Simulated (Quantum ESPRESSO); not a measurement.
A self-consistent single point of RbBr (Fm-3m, 2 atoms in the cell) with Quantum ESPRESSO

Method: PBE, GBRV 1.5 ultrasoft (PBE) pseudopotentials (plane waves; Quantum ESPRESSO 7.5).

Input as run:

```fortran
&CONTROL
    calculation = 'scf',
    prefix = 'scf',
    outdir = './out',
    pseudo_dir = './',
    verbosity = 'high',
    tprnfor = .true.,
    tstress = .true.,
/
&SYSTEM
    ibrav = 0,
    nat = 2,
    ntyp = 2,
    ecutwfc = 40,
    ecutrho = 200,
    occupations = 'smearing',
    smearing = 'fermi-dirac',
    degauss = 0.00147,
/
&ELECTRONS
    conv_thr = 1e-10,
/
ATOMIC_SPECIES
Rb    85.4678  rb_pbe_v1.uspp.F.UPF
Br    79.9040  br_pbe_v1.4.uspp.F.UPF
CELL_PARAMETERS {angstrom}
   0.0000000000     3.4450000000     3.4450000000
   3.4450000000     0.0000000000     3.4450000000
   3.4450000000     3.4450000000     0.0000000000
ATOMIC_POSITIONS {crystal}
Rb    0.0000000000    0.0000000000    0.0000000000
Br    0.5000000000    0.5000000000    0.5000000000
K_POINTS {automatic}
8 8 8  0 0 0
```

The program printed (abridged):

```
     Message from routine setup:
     using ibrav=0 with symmetry is DISCOURAGED, use correct ibrav instead
     G-vector sticks info
     --------------------
     sticks:   dense  smooth     PW     G-vecs:    dense   smooth      PW
     Sum        1159     931    283                26301    18883    3119

     bravais-lattice index     =            0
     lattice parameter (alat)  =       9.2067  a.u.
     unit-cell volume          =     551.8160 (a.u.)^3
     number of atoms/cell      =            2
     number of atomic types    =            2
     number of electrons       =        16.00
     number of Kohn-Sham states=           12
     kinetic-energy cutoff     =      40.0000  Ry
     charge density cutoff     =     200.0000  Ry
     scf convergence threshold =      1.0E-10
     mixing beta               =       0.7000
     number of iterations used =            8  plain     mixing
     Exchange-correlation=  SLA  PW   PBX  PBC
                           (   1   4   3   4   0   0   0)

     crystal axes: (cart. coord. in units of alat)
               a(1) = (   0.000000   0.707107   0.707107 )
               a(2) = (   0.707107   0.000000   0.707107 )
               a(3) = (   0.707107   0.707107   0.000000 )

     reciprocal axes: (cart. coord. in units 2 pi/alat)
               b(1) = ( -0.707107  0.707107  0.707107 )
               b(2) = (  0.707107 -0.707107  0.707107 )
               b(3) = (  0.707107  0.707107 -0.707107 )

     ./rb_pbe_v1.uspp.F.UPF
     Pseudo is Ultrasoft + core correction, Zval =  9.0
     Using radial grid of  881 points,  6 beta functions with:
     Q(r) pseudized with  8 coefficients,  rinner =    1.900   1.900   1.900
                                                       1.900   1.900

     ./br_pbe_v1.4.uspp.F.UPF
     Pseudo is Ultrasoft + core correction, Zval =  7.0
     Using radial grid of  879 points,  6 beta functions with:
     Q(r) pseudized with  8 coefficients,  rinner =    1.100   1.100   1.100
                                                       1.100   1.100

     atomic species   valence    mass     pseudopotential
     Rb                9.00    85.46780     Rb( 1.00)
     Br                7.00    79.90400     Br( 1.00)

     48 Sym. Ops., with inversion, found

   Cartesian axes

     site n.     atom                  positions (alat units)
         1        Rb     tau(   1) = (   0.0000000   0.0000000   0.0000000  )
         2        Br     tau(   2) = (   0.7071068   0.7071068   0.7071068  )

   Crystallographic axes

     site n.     atom                  positions (cryst. coord.)
         1        Rb     tau(   1) = (  0.0000000  0.0000000  0.0000000  )
         2        Br     tau(   2) = (  0.5000000  0.5000000  0.5000000  )

     number of k points=    29  Fermi-Dirac smearing, width (Ry)=  0.0015
                       cart. coord. in units 2pi/alat
        k(    1) = (   0.0000000   0.0000000   0.0000000), wk =   0.0039062
        k(    2) = (   0.0883883   0.0883883  -0.0883883), wk =   0.0312500
        k(    3) = (   0.1767767   0.1767767  -0.1767767), wk =   0.0312500
   [... 26 lines left out ...]

     Dense  grid:    26301 G-vectors     FFT dimensions: (  45,  45,  45)

     Smooth grid:    18883 G-vectors     FFT dimensions: (  40,  40,  40)

     Initial potential from superposition of free atoms

     starting charge      15.4945, renormalised to      16.0000

     negative rho (up, down):  7.465E-02 0.000E+00

     Self-consistent Calculation

     iteration #  1     ecut=    40.00 Ry     beta= 0.70
     Davidson diagonalization with overlap

---- Real-time Memory Report at c_bands before calling an iterative solver
           130 MiB given to the printing process from OS
            36 MiB allocation reported by mallinfo(arena+hblkhd)
------------------
     ethr =  1.00E-02,  avg # of iterations =  3.7

     Threshold (ethr) on eigenvalues was too large:
     Diagonalizing with lowered threshold

     Davidson diagonalization with overlap

---- Real-time Memory Report at c_bands before calling an iterative solver
           145 MiB given to the printing process from OS
            42 MiB allocation reported by mallinfo(arena+hblkhd)
------------------
     ethr =  4.31E-04,  avg # of iterations =  1.8

     negative rho (up, down):  7.143E-02 0.000E+00

     total energy              =    -100.24118782 Ry
     estimated scf accuracy    <       0.07142656 Ry

     iteration #  2     ecut=    40.00 Ry     beta= 0.70
     Davidson diagonalization with overlap

---- Real-time Memory Report at c_bands before calling an iterative solver
           152 MiB given to the printing process from OS
            49 MiB allocation reported by mallinfo(arena+hblkhd)
------------------
     ethr =  4.46E-04,  avg # of iterations =  2.2

     negative rho (up, down):  7.263E-02 0.000E+00

     total energy              =    -100.26081371 Ry
     estimated scf accuracy    <       0.01104731 Ry

     iteration #  3     ecut=    40.00 Ry     beta= 0.70
     Davidson diagonalization with overlap

---- Real-time Memory Report at c_bands before calling an iterative solver
           153 MiB given to the printing process from OS
            50 MiB allocation reported by mallinfo(arena+hblkhd)
------------------
     ethr =  6.90E-05,  avg # of iterations =  2.9

     negative rho (up, down):  7.285E-02 0.000E+00

     total energy              =    -100.26300140 Ry
     estimated scf accuracy    <       0.00032915 Ry

   [... 2 blocks of this kind left out ...]

     iteration #  6     ecut=    40.00 Ry     beta= 0.70
     Davidson diagonalization with overlap

---- Real-time Memory Report at c_bands before calling an iterative solver
           154 MiB given to the printing process from OS
            51 MiB allocation reported by mallinfo(arena+hblkhd)
------------------
     ethr =  1.54E-09,  avg # of iterations =  3.6

     negative rho (up, down):  7.270E-02 0.000E+00

     total energy              =    -100.26306928 Ry
     estimated scf accuracy    <          9.5E-09 Ry

     iteration #  7     ecut=    40.00 Ry     beta= 0.70
     Davidson diagonalization with overlap

---- Real-time Memory Report at c_bands before calling an iterative solver
           155 MiB given to the printing process from OS
            52 MiB allocation reported by mallinfo(arena+hblkhd)
------------------
     ethr =  5.96E-11,  avg # of iterations =  2.5

     negative rho (up, down):  7.270E-02 0.000E+00

     End of self-consistent calculation

          k = 0.0000 0.0000 0.0000 (  2397 PWs)   bands (ev):

   -23.2866 -10.9976  -7.3577  -7.3577  -7.3577   1.1674   1.1674   1.1674
     5.4927   8.4486   8.4486   8.4486

     occupation numbers
     1.0000   1.0000   1.0000   1.0000   1.0000   1.0000   1.0000   1.0000
     0.0000   0.0000   0.0000   0.0000

          k = 0.0884 0.0884-0.0884 (  2343 PWs)   bands (ev):

   -23.2853 -11.0034  -7.3589  -7.3589  -7.3513   0.9881   1.1140   1.1140
     5.8638   8.3513   8.6316   8.6316

     occupation numbers
     1.0000   1.0000   1.0000   1.0000   1.0000   1.0000   1.0000   1.0000
     0.0000   0.0000   0.0000   0.0000

   [... 27 blocks of this kind left out ...]

     the Fermi energy is     2.3211 ev

!    total energy              =    -100.26306928 Ry
     estimated scf accuracy    <          8.4E-11 Ry
     smearing contrib. (-TS)   =       0.00000000 Ry
     internal energy E=F+TS    =    -100.26306928 Ry

     The total energy is F=E-TS. E is the sum of the following terms:
     one-electron contribution =     -19.51881494 Ry
     hartree contribution      =      14.89816474 Ry
     xc contribution           =     -39.31934560 Ry
     ewald contribution        =     -56.32307348 Ry

     convergence has been achieved in   7 iterations

     negative rho (up, down):  7.270E-02 0.000E+00

     Forces acting on atoms (cartesian axes, Ry/au):

     atom    1 type  1   force =    -0.00000000   -0.00000000    0.00000000
     atom    2 type  2   force =     0.00000000    0.00000000   -0.00000000

     Total force =     0.000000     Total SCF correction =     0.000000

     negative rho (up, down):  7.270E-02 0.000E+00
          total   stress  (Ry/bohr**3)                   (kbar)     P=        7.25
   0.00004930   0.00000000   0.00000000            7.25        0.00        0.00
   0.00000000   0.00004930   0.00000000            0.00        7.25        0.00
   0.00000000   0.00000000   0.00004930            0.00        0.00        7.25

   JOB DONE.
```

The run converged in 7 iterations.

The starting cell has typed, rounded lattice constants, without a prior relaxation at this level.
